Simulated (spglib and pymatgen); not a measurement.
Space group C2/m (No. 12); a = 10.170 Å, b = 10.911 Å, c = 7.382 Å, α = 90.00°, β = 127.31°, γ = 90.00°

| atom | site | symmetry | x | y | z |
|---|---|---|---|---|---|
| Gd | 4g | 2 | 0.0000 | 0.3004 | 0.0000 |
| Ag | 4i | m | 0.3149 | 0.0000 | 0.4824 |
| W | 4i | m | 0.2884 | 0.5000 | 0.0330 |
| W | 4h | 2 | 0.5000 | 0.3366 | 0.5000 |
| O | 8j | 1 | 0.2738 | 0.3753 | 0.2437 |
| O | 8j | 1 | 0.0488 | 0.2658 | 0.3545 |
| O | 8j | 1 | 0.1718 | 0.1290 | 0.0853 |
| O | 4i | m | 0.0215 | 0.0000 | 0.3424 |
| O | 4i | m | 0.4429 | 0.0000 | 0.1369 |

**Question.** How many optical modes are there at Γ, of which symmetry, and which show in IR and Raman spectra?

**Answer.** Point group 2/m, 24 atoms in the primitive cell, 72 modes. Γ = 19Ag + 17Bg + 15Au + 21Bu. Acoustic: Au + 2Bu. IR active: 14Au + 19Bu. Raman active: 19Ag + 17Bg. Silent: none. (Labels as in phonopy's character tables, standard setting.)

Coordinates from mp-1212867 of the Materials Project (computed, not measured). Analysis: spglib and pymatgen, 0.01 Å.
